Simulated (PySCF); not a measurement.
Gas-phase reaction: 3 TiCl₄ + 6 OH ⇌ 2 TiCl₄.H₂O + TiCl₂(OH)₂ + 2 ClO

Computed with PySCF (xtb for GFN2) and rigid-rotor harmonic-oscillator thermochemistry at 1 bar. † marks an energy on the PBE0/def2-TZVP geometry and frequencies; other levels use their own. 6-31G* has spherical d functions here. Open shells (unrestricted): OH (multiplicity 2), ClO (multiplicity 2); the rest are closed-shell singlets. GFN2 has no spin-polarisation term. Spin-orbit splitting is ignored; it lowers the true energy and changes the entropy of OH, ClO. B3LYP is the form with VWN-RPA correlation. Adducts (TiCl₄.H₂O) have no counterpoise correction, and HF, PBE, BLYP, B3LYP and PBE0 lack dispersion. TiCl₄.H₂O, TiCl₂(OH)₂: computed as isolated molecules; such fragments, hydroxides, amides, oligomers or adducts are transient or little studied in the gas. Warning, point group unlike the PBE0 one: TiCl₂(OH)₂ (GFN2-xTB).

| level | ΔH°(298 K), kJ |
|---|---|
| B3LYP/6-31G* | (withheld) |
| B3LYP/def2-TZVP† | (withheld) |
| BLYP/def2-TZVP† | -832 |
| GFN2-xTB | (withheld) |
| M06-2X/def2-TZVP† | -860 |
| PBE/def2-SVP | -963 |
| PBE0/def2-SVP† | -823 |
| PBE0/def2-TZVP | -804 |
| r2SCAN/def2-TZVP† | (withheld) |
| ωB97M-V/def2-TZVP† | -848 |

### Question
Complete the blanks.

### Answer

- B3LYP/6-31G*, ΔH°(298 K), kJ: -838
- B3LYP/def2-TZVP†, ΔH°(298 K), kJ: -781
- GFN2-xTB, ΔH°(298 K), kJ: -1595
- r2SCAN/def2-TZVP†, ΔH°(298 K), kJ: -812
